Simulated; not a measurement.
# Sc2NO2 MXene monolayer in a perpendicular field

Wanted: the out-of-plane response of the Sc2NO2 MXene monolayer. A positive field points along +c.

Calculated with an electronic-structure code; plane-wave DFT, PBE-D3(BJ), built-in PAW.

## Step 1: Starting point

The cell holds 5 atoms: 2 O, 2 Sc and 1 N. Cell: a = 3.155 Å, b = 3.155 Å, c = 40.822 Å, α = 90.0°, β = 90.0°, γ = 120.0°. Vacuum lies along c.

## Step 2: Relaxing the slab

The starting cell is a guess, so the in-plane lattice and the atoms are relaxed first, with the slab cut off from its images along the normal.

input.yaml

```yaml
crystal:
  lattice:
    - [3.15458, 0.0, 0.0]
    - [-1.57729, 2.7319464183, 0.0]
    - [0.0, 0.0, 40.8216887729]
  atoms:
    - { symbol: O, position: [0.3333333333, 0.6666666667, 0.4397172322] }
    - { symbol: Sc, position: [0.6666666667, 0.3333333333, 0.4695085319], spin: 1.0 }
    - { symbol: "N", position: [0.0, 0.0, 0.5] }
    - { symbol: Sc, position: [0.3333333333, 0.6666666667, 0.5304914681], spin: 1.0 }
    - { symbol: O, position: [0.6666666667, 0.3333333333, 0.5602827678] }
  periodic: [true, true, false]
magnetization:
  spin_polarized: true
kpoints:
  mp_grid: { grid: [12, 12, 1] }
hamiltonian:
  xc: pbe
  dispersion: d3bj
scf:
  occupations: { method: fermi_dirac, width: 0.05 }
  convergence: { dr2_threshold: 1.0e-09 }
relax:
  f_tol: 0.004
  max_steps: 90
  cell: {}
output:
  write_potential: true
  write_density: true
  volumetric_format: npy
```

Command:

```bash
$ dft run input.yaml --threads 4 --pin off --max-ram 6144MiB --backend cpu --events-out ev --progress --plain --runs-dir out
```

Numbers of over 12 decimals in the logs are rounded to 6 here.

Log:

```text
Warning: relax.cell: scf.convergence.dr2_threshold = 1e-9 eV is looser than the 2.24560853062e-10 eV advised for a relaxation that steers and ends on the stress (1e-10 eV for each atom of the cell: 5, times the square of relax.cell.stress_2d_tol = 0.05 N/m over 14.9 Å (the atoms' height at the walk's start and 5 Å past either face), 3.351e-2 GPa, over a crystal's default 0.05). What an SCF threshold leaves in a stress goes as its square root, and in the free energy as the threshold itself, and one threshold admits the most on a small cell: [figures from the program's tests cut] Set scf.convergence.dr2_threshold to 2.24560853062e-10 eV or tighter. [rest of the remark cut]
Engine: dft, x86_64-unknown-linux-gnu
Pseudopotentials: kind: paw
Pseudopotential: O, paw, valence charge 6, recommended cutoff 420 eV (normal), O.paw
Pseudopotential: Sc, paw, valence charge 11, recommended cutoff 420 eV (normal), Sc.paw
Pseudopotential: N, paw, valence charge 5, recommended cutoff 420 eV (normal), N.paw
Functional definition: PBE
  parameter kappa = 0.804
  parameter beta = 0.066725
  exchange = pbe_x(kappa = kappa, mu = beta*pi^2/3)
  correlation = pbe_c(beta = beta)
Crystal: 5 atoms, lattice volume = 351.807 Å³
Basis set: ecut = 420 eV, 6797 PW (Γ), exchange–correlation on 48×48×576 points (8 copies of the dense FFT grid, shifted against one another)
Bands: 26, of which v1, the nominal top of the filled ones, is band 20 counted from 1 (19 counted from 0)
Symmetry: 12 space group operations
Space group: P-3m1 (ITA 164), of the structure as read, at distance tolerance 7.1e-5 Å
Magnetic group: BNS 164.85 (UNI 1315), of the structure as read, at distance tolerance 7.1e-5 Å
k-points: 19 of 144
Non-local potential: O, projectors of the file, l = 0: 2, l = 1: 2, l = 2: 1
Non-local potential: Sc, projectors of the file, l = 0: 3, l = 1: 2, l = 2: 3, l = 3: 1
Non-local potential: N, projectors of the file, l = 0: 2, l = 1: 2, l = 2: 1
PAW form: soft (Blöchl's): semilocal exchange-correlation on the pseudo side does not see the compensation charge
PAW one-centre angular grid: O, 110 points (default); XC on 64 Gauss nodes
PAW one-centre angular grid: Sc, 590 points (default); XC on 64 Gauss nodes
PAW one-centre angular grid: N, 110 points (default); XC on 64 Gauss nodes
Initial density: superposition of atomic densities (neutral atoms: chi_scale 0, normalization atom)
Starting moments: Σ|m| = 2 μB on 2 of 5 sites
Initial wavefunctions: pseudopotential atomic-orbital guess
Functional: x = pbe(κ = 0.804, μ = 0.219515), c = pbe(β = 0.066725)
SCF iter   1: F=—  HF=-5800.133497 eV  |F-HF|=—  |Δ(HF+E_count)|=         —  Δρ=3.79e-2 (↑3.79e-2 ↓2.83e-2)  dr2=1.61e1  dr2_m=6.14e-1  M=0.297 μB ∫|m|=0.363 μB  β_m=0.30  ethr=3.10e-3  ⟨swp⟩=11.2  Hψ=6823  notcnv=0
Mixer restart at iter 1: flushing history
preconditioner: auto → LDOS  [metal: Δε(μ)=0.028 eV  Ē_g=17.770 eV  σ=0.050 eV  W_gap=0.14  n_scr=24 (ndim 8)  ℏωp=11.7 eV  f_vac=0.794  D(μ)=6.27/eV (n_scr^D=22)]
spin=Collinear: LDOS preconditioning applied to the charge; magnetization (m = ρ↑ − ρ↓) channel mixes plain (no charge-response kernel on spin).
SCF iter   2: F=—  HF=-5798.006504 eV  |F-HF|=—  |Δ(HF+E_count)|=    2.13e0  Δρ=2.48e-2 (↑2.48e-2 ↓1.92e-2)  dr2=7.12e0  dr2_m=3.05e-1  M=0.244 μB ∫|m|=0.304 μB  β_m=0.55  ethr=3.10e-3  ⟨swp⟩=4.3  Hψ=2523  notcnv=0  defer=64
SCF iter   3: F=—  HF=-5796.587705 eV  |F-HF|=—  |Δ(HF+E_count)|=    1.42e0  Δρ=5.67e-3 (↑5.20e-3 ↓5.67e-3)  dr2=4.15e-1  dr2_m=1.03e-2  M=0.094 μB ∫|m|=0.123 μB  β_m=0.67  ethr=3.10e-3  ⟨swp⟩=4.9  Hψ=2702  notcnv=0  defer=64
SCF iter   4: F=—  HF=-5796.668561 eV  |F-HF|=—  |Δ(HF+E_count)|=   8.09e-2  Δρ=2.01e-3 (↑2.01e-3 ↓1.83e-3)  dr2=5.99e-2  dr2_m=4.47e-4  M=0.041 μB ∫|m|=0.046 μB  β_m=0.64  ethr=1.07e-3  ⟨swp⟩=4.1  Hψ=2631  notcnv=0  defer=60
SCF iter   5: F=—  HF=-5796.666856 eV  |F-HF|=—  |Δ(HF+E_count)|=         —  Δρ=6.97e-4 (↑6.97e-4 ↓5.75e-4)  dr2=4.29e-3  dr2_m=2.93e-4  M=0.028 μB ∫|m|=0.035 μB  β_m=0.64  ethr=1.53e-4  ⟨swp⟩=3.7  Hψ=2346  notcnv=0  defer=60
SCF iter   6: F=—  HF=-5796.669372 eV  |F-HF|=—  |Δ(HF+E_count)|=   2.52e-3  Δρ=3.56e-4 (↑3.56e-4 ↓1.96e-4)  dr2=1.16e-3  dr2_m=9.16e-5  M=0.025 μB ∫|m|=0.030 μB  β_m=0.75  ethr=1.10e-5  ⟨swp⟩=2.6  Hψ=1796  notcnv=0  defer=60
SCF iter   7: F=—  HF=-5796.669919 eV  |F-HF|=—  |Δ(HF+E_count)|=   5.46e-4  Δρ=1.04e-4 (↑1.04e-4 ↓7.03e-5)  dr2=7.48e-5  dr2_m=1.30e-5  M=0.020 μB ∫|m|=0.025 μB  β_m=0.82  ethr=2.98e-6  ⟨swp⟩=3.7  Hψ=2038  notcnv=0  defer=60
SCF iter   8: F=—  HF=-5796.669990 eV  |F-HF|=—  |Δ(HF+E_count)|=   7.12e-5  Δρ=6.42e-5 (↑6.42e-5 ↓3.41e-5)  dr2=1.78e-5  dr2_m=6.17e-6  M=0.016 μB ∫|m|=0.020 μB  β_m=0.91  ethr=1.92e-7  ⟨swp⟩=3.6  Hψ=2238  notcnv=0  defer=60
SCF iter   9: F=—  HF=-5796.669999 eV  |F-HF|=—  |Δ(HF+E_count)|=   9.35e-6  Δρ=3.57e-5 (↑2.66e-5 ↓3.57e-5)  dr2=2.44e-6  dr2_m=2.87e-6  M=0.012 μB ∫|m|=0.015 μB  β_m=0.96  ethr=4.56e-8  ⟨swp⟩=3.3  Hψ=1956  notcnv=0  defer=60
SCF iter  10: F=—  HF=-5796.670002 eV  |F-HF|=—  |Δ(HF+E_count)|=   2.53e-6  Δρ=2.62e-5 (↑2.27e-5 ↓2.62e-5)  dr2=3.30e-7  dr2_m=1.87e-6  M=0.009 μB ∫|m|=0.012 μB  β_m=0.98  ethr=6.25e-9  ⟨swp⟩=3.6  Hψ=2134  notcnv=0  defer=60
SCF iter  11: F=—  HF=-5796.670005 eV  |F-HF|=—  |Δ(HF+E_count)|=   3.55e-6  Δρ=1.13e-5 (↑8.79e-6 ↓1.13e-5)  dr2=4.47e-7  dr2_m=1.98e-7  M=0.003 μB ∫|m|=0.004 μB  β_m=0.96  ethr=8.47e-10  ⟨swp⟩=4.3  Hψ=2566  notcnv=0  defer=60
SCF iter  12: F=—  HF=-5796.670006 eV  |F-HF|=—  |Δ(HF+E_count)|=   9.72e-7  Δρ=2.51e-6 (↑1.40e-6 ↓2.51e-6)  dr2=3.03e-8  dr2_m=4.41e-9  M=0.000 μB ∫|m|=0.000 μB  β_m=0.98  ethr=8.47e-10  ⟨swp⟩=3.8  Hψ=2297  notcnv=0  defer=60
SCF iter  13: F=—  HF=-5796.670006 eV  |F-HF|=—  |Δ(HF+E_count)|=   1.72e-7  Δρ=5.38e-7 (↑5.38e-7 ↓4.17e-7)  dr2=5.84e-10  dr2_m=4.36e-10  M=-0.000 μB ∫|m|=0.000 μB  β_m=0.99  ethr=7.78e-11  ⟨swp⟩=3.6  Hψ=2258  notcnv=0  defer=60
SCF iter  14: F=—  HF=-5796.670006 eV  |F-HF|=—  |Δ(HF+E_count)|=   1.53e-8  Δρ=1.92e-7 (↑1.48e-7 ↓1.92e-7)  dr2=2.32e-10  dr2_m=4.38e-11  M=-0.000 μB ∫|m|=0.000 μB  β_m=0.93  ethr=1.50e-12  ⟨swp⟩=3.4  Hψ=2332  notcnv=0  defer=60
SCF iter  15: F=-5796.670006 eV  HF=-5796.670006 eV  |F-HF|=1.75e-10  |Δ(HF+E_count)|=  2.87e-10  Δρ=5.10e-8 (↑5.10e-8 ↓5.06e-8)  dr2=1.62e-11  dr2_m=4.35e-12  M=-0.000 μB ∫|m|=0.000 μB  ethr=1.00e-12  ⟨swp⟩=8.3  Hψ=6772  notcnv=0
[...]
relax step   4: F+E_penalty+E_count = -5798.24249197 eV  Δ(F+E_penalty+E_count) = -7.231e-3 eV  max|allowed force component| = 3.410e-2 eV/Å  Δτ_max = 0.0376 Å  P = +0.151 N/m  Ω = 366.691 Å³  energy of the carried Pulay correction = -8.873e-3 eV  fix = [c, alpha, beta]  reactions: c +0.000 N/m  (10 SCF iters, accepted)
[...]
relax step   5: F+E_penalty+E_count = -5798.24236942 eV  Δ(F+E_penalty+E_count) = +1.226e-4 eV  max|allowed force component| = 8.253e-3 eV/Å  Δτ_max = 0.0113 Å  P = -0.083 N/m  Ω = 367.824 Å³  energy of the carried Pulay correction = -9.533e-3 eV  fix = [c, alpha, beta]  reactions: c -0.000 N/m  (13 SCF iters, accepted)
[...]
relax step   6: F+E_penalty+E_count = -5798.24251742 eV  Δ(F+E_penalty+E_count) = -1.480e-4 eV  max|allowed force component| = 4.258e-5 eV/Å  Δτ_max = 0.0010 Å  P = +0.002 N/m  Ω = 367.601 Å³  energy of the carried Pulay correction = -9.403e-3 eV  fix = [c, alpha, beta]  reactions: c +0.000 N/m  (7 SCF iters, accepted)
[...]
relax step   7: F+E_penalty+E_count = -5798.25468116 eV  Δ(F+E_penalty+E_count) = -1.216e-2 eV  max|allowed force component| = 1.151e-3 eV/Å  Δτ_max = 0.0000 Å  P = +0.254 N/m  Ω = 367.601 Å³  fix = [c, alpha, beta]  reactions: c +0.000 N/m  stress off target by 2.54e-1 N/m on what of the cell is left free  SCF on the basis re-selected at this cell (its energy is not comparable with the rows above)  (7 SCF iters)
[...]
relax step   8: F+E_penalty+E_count = -5798.25443458 eV  Δ(F+E_penalty+E_count) = +2.466e-4 eV  max|allowed force component| = 2.351e-3 eV/Å  Δτ_max = 0.0024 Å  P = +0.016 N/m  Ω = 368.282 Å³  energy of the carried Pulay correction = -3.877e-4 eV  fix = [c, alpha, beta]  reactions: c +0.000 N/m  (8 SCF iters, accepted)
iter 1 solved again at ethr=6.08e-8 eV; its pass at ethr=3.10e-3 eV (dr2=2.37e-5 eV) is discarded
SCF iter   1: F=—  HF=-5798.254676 eV  |F-HF|=—  |Δ(HF+E_count)|=         —  Δρ=5.88e-6 (↑5.88e-6 ↓5.87e-6)  dr2=2.70e-8  dr2_m=6.71e-12  M=-0.000 μB ∫|m|=0.000 μB  β_m=0.65  ethr=6.08e-8  ⟨swp⟩=8.2  Hψ=11444  notcnv=0
preconditioner: auto → LDOS  [metal: Δε(μ)=0.073 eV  Ē_g=17.215 eV  σ=0.050 eV  W_gap=0.35  n_scr=22 (ndim 8)  ℏωp=11.4 eV  f_vac=0.815  D(μ)=2.58/eV (n_scr^D=14)]
spin=Collinear: LDOS preconditioning applied to the charge; magnetization (m = ρ↑ − ρ↓) channel mixes plain (no charge-response kernel on spin).
SCF iter   2: F=—  HF=-5798.254802 eV  |F-HF|=—  |Δ(HF+E_count)|=   1.26e-4  Δρ=2.05e-6 (↑2.04e-6 ↓2.05e-6)  dr2=5.74e-9  dr2_m=4.68e-12  M=-0.000 μB ∫|m|=0.000 μB  β_m=0.57  ethr=6.92e-11  ⟨swp⟩=4.4  Hψ=2716  notcnv=0
SCF iter   3: F=—  HF=-5798.254832 eV  |F-HF|=—  |Δ(HF+E_count)|=   3.02e-5  Δρ=7.31e-7 (↑7.21e-7 ↓7.31e-7)  dr2=1.00e-9  dr2_m=4.00e-12  M=-0.000 μB ∫|m|=0.000 μB  β_m=0.75  ethr=1.47e-11  ⟨swp⟩=3.2  Hψ=1601  notcnv=0
SCF iter   4: F=-5798.254841 eV  HF=-5798.254841 eV  |F-HF|=1.24e-9  |Δ(HF+E_count)|=   9.46e-6  Δρ=6.29e-8 (↑6.29e-8 ↓6.17e-8)  dr2=5.46e-11  dr2_m=3.65e-12  M=-0.000 μB ∫|m|=0.000 μB  ethr=2.56e-12  ⟨swp⟩=10.3  Hψ=7323  notcnv=0
the starting moments were not kept: the SCF closed with an absolute magnetisation of 1.2e-4 μB, where they sum to 2 μB in size (2 sites). That is at most 0.1 of that sum.
SCF 9 converged in 4 iterations: F = -5798.254841 eV  dr2 = 5.46e-11
relax step   9: F+E_penalty+E_count = -5798.25484146 eV  Δ(F+E_penalty+E_count) = -4.069e-4 eV  max|allowed force component| = 2.299e-3 eV/Å  Δτ_max = 0.0000 Å  P = +0.020 N/m  Ω = 368.282 Å³  fix = [c, alpha, beta]  reactions: c +0.000 N/m  stress off target by 1.97e-2 N/m on what of the cell is left free  SCF on the basis re-selected at this cell (its energy is not comparable with the rows above)  (4 SCF iters)
basis re-selected at this cell: Δ(F+E_penalty+E_count) = -4.069e-4 eV, ΔP = +0.004 N/m vs the last step (what re-selecting the basis moved, of the pressure what is left beyond the Pulay correction that the steps carried, after the strain that the cell walked since its last selection, with what the two solves' SCF thresholds leave and, on support functions, any second-order correction that the steps lacked; it is no m [...]
WARN: The output density's exchange-correlation potential varies sharply where the density is thin. Do not read a vacuum level from v_tot or v_xc, or from such a field of the output density. On a cell that repeats whose density bears no net charge and no dipole along the vacuum's axis use v_es (v_loc + v_h of the components); under efield.dipole_correction with no amplitude use v_es + v_field, which holds any externa [...]
SCF converged after 4 iterations
Magnetization: -0.0001 μB (19.4999 up, 19.5001 down)
Absolute magnetization: 0.0001 μB (∫|ρ↑−ρ↓|, with the PAW one-centre terms)
Spin contamination: 0.0000 ħ² per cell (⟨S²⟩ above its minimum at these occupations)
Per-site moments (μB) at R_I (Å): [(-1.771887802165737e-5, 0.835221), (1.0146717600174165e-6, 0.835221), (-6.627625094179926e-5, 0.964116), (1.014671759946543e-6, 0.835221), (-1.7718878021626337e-5, 0.835221)]
Free energy (F): -5798.254841 eV
Harris-Foulkes:  -5798.254841 eV  (|F-HF|=1.24e-9)
Internal energy: -5798.233897 eV  (E = F + TS)
E sigma→0 (E₀):  -5798.244369 eV
Entropy (-TS):   -0.020945 eV (-4.189 meV/atom)
Fermi energy:    -7.322592 eV
--- Per-component energies (eV) ---
  E_band       = -899.915449
  E_kinetic    = 1006.148707
  E_local      = -128546.445312  (includes V_loc(G=0)·N_el)
  E_nonlocal   = 300.338400
  E_hartree    = 63592.646834
  E_xc         = -419.532638
  E_vxc        = -527.172200  (∫ρ·V_xc dr)
  E_paw        = -2351.385747  (= ΣΔE_a)
  E_vpaw       = -318.083242  (= ΣTr[D̂ρ^β])
  E_aug_tail   = 0.005006  (compensation charges beyond the density's cutoff)
  E_ewald      = 60620.922275
  E_disp       = -0.931422  (pairwise vdW)
  E_smearing   = -0.020945  (= −TS)
  E_closure    = 0.000000  (closes the sum)
  Σ components = -5798.254841   (vs F -5798.254841, Δ=0.00e0)
--- Forces (eV/Å), atoms counted from 1 ---
  atom   1  O      0.00000000    -0.00000000     0.00117553
  atom   2  Sc     0.00000000     0.00000000    -0.00229896
  atom   3  N      0.00000000     0.00000000     0.00000000
  atom   4  Sc     0.00000000    -0.00000000     0.00229896
  atom   5  O      0.00000000     0.00000000    -0.00117553
  max |Σ_I F_I| component: 1.85e-17 eV/Å
--- 2D stress c σ (N/m, compression-positive) ---
        0.019739      -0.000000      -0.000000
       -0.000000       0.019739      -0.000000
       -0.000000      -0.000000       0.000000
  P = ½ c Tr σ = 0.0197 N/m
--- Band table (eV; the first three rows and the last of 38) ---
  k-point 0 ↑: bands = [... 16 lower, -9.2299, -7.3616, -6.7056, -6.7056, -2.7013, -2.7013, -2.5285, -1.9009, ... 2 higher]
  k-point 1 ↑: bands = [... 16 lower, -9.1545, -7.2515, -7.0257, -6.8248, -2.7460, -2.5487, -2.5415, -1.9117, ... 2 higher]
  k-point 2 ↑: bands = [... 16 lower, -9.0152, -7.7210, -7.1047, -7.0945, -2.9738, -2.3415, -2.2108, -1.8760, ... 2 higher]
  k-point 18 ↓: bands = [... 16 lower, -8.8964, -8.6930, -7.8728, -7.8728, -2.7559, -2.1233, -2.1233, -1.8446, ... 2 higher]
  the weakly bound empty levels are not read free of the cell's end (no_gap_told)
--- Relaxed structure (7 steps of the walk, 7 accepted, 2 SCFs on fresh bases) ---
  F+E_penalty+E_count = -5798.25484146 eV   max|allowed force component| = 2.299e-3 eV/Å   (the final SCF, on the basis selected at the relaxed cell)
  cell:  # Å, volume = 368.2823 Å³
    - [3.227599, 0, 0]
    - [-1.613800, 2.795183, 0]
    - [0, 0, 40.8216887729]
  atoms:
    - { symbol: O, position: [0.333333, 0.666667, 0.446039] }
    - { symbol: Sc, position: [0.666667, 0.333333, 0.465441] }
    - { symbol: N, position: [0, 0, 0.5] }
    - { symbol: Sc, position: [0.333333, 0.666667, 0.534559] }
    - { symbol: O, position: [0.666667, 0.333333, 0.553961] }
```

It took 64 s on 4 threads of Intel Xeon Platinum 8488C (Sapphire Rapids), shared host; peak memory 1 GiB; 4 min of CPU time.

The steps of the relaxation:

```csv
step,energy less that of the first step (eV),largest force component (eV/Å),volume (Å³)
1,0.0000,4.6025,351.81
2,-1.4562,1.2671,365.09
3,-1.5653,0.2329,365.60
4,-1.5725,0.0341,366.69
5,-1.5724,0.0083,367.82
6,-1.5725,0.0000,367.60
7*,-1.5847,0.0012,367.60
8,-1.5844,0.0024,368.28
9*,-1.5848,0.0023,368.28
```

Relaxation steps marked * repeat the geometry before them on a plane-wave basis chosen anew for their cell, so energy and pressure can jump there.

Forces are held to the 12 operations that the run works with; a distortion that breaks them can't arise in this run.

```csv
cell as run,before,after,change
a (Å),3.155,3.228,+2.3 %
b (Å),3.155,3.228,+2.3 %
```

The atoms that moved most (Å, along periodic axes as changes of fractional coordinates times the final cell, across vacuum about the mean position):

```csv
atom,dx,dy,dz,length
O5,0.000,0.000,-0.258,0.258
O1,0.000,0.000,0.258,0.258
Sc2,0.000,0.000,-0.166,0.166
Sc4,0.000,0.000,0.166,0.166
```

The relaxed structure:

```cif
data_structure
_symmetry_space_group_name_H-M 'P 1'
_symmetry_Int_Tables_number 1
_cell_length_a 3.2276
_cell_length_b 3.2276
_cell_length_c 40.8217
_cell_angle_alpha 90.000
_cell_angle_beta 90.000
_cell_angle_gamma 120.000
_cell_volume 368.28
loop_
_atom_site_label
_atom_site_type_symbol
_atom_site_fract_x
_atom_site_fract_y
_atom_site_fract_z
_atom_site_occupancy
O1 O 0.33333 0.66667 0.44604 1
Sc2 Sc 0.66667 0.33333 0.46544 1
N3 N 0.00000 0.00000 0.50000 1
Sc4 Sc 0.33333 0.66667 0.53456 1
O5 O 0.66667 0.33333 0.55396 1
```

Numbers from this step:

| Property | Result |
| --- | --- |
| energy at zero smearing | -5798.2444 eV |

The lattice constant a goes from 3.155 to 3.228 Å.

(Part 1 of 3 ends here.)

[Logs are printed without paths, hosts, clocks, repeated set-up lines and the standing remarks that a program may print on its own settings, such as how far it seeks lower states.]

[Hosts, paths, dates, database ids (printed as entryN), source tags and the programs' standing remarks are cut or masked in the printed files.]

[Maps of the electrostatic potential energy from the program leave out the sawtooth potential of an applied field or a dipole correction, so their vacuum need not be flat; planar profiles and work functions include it.]
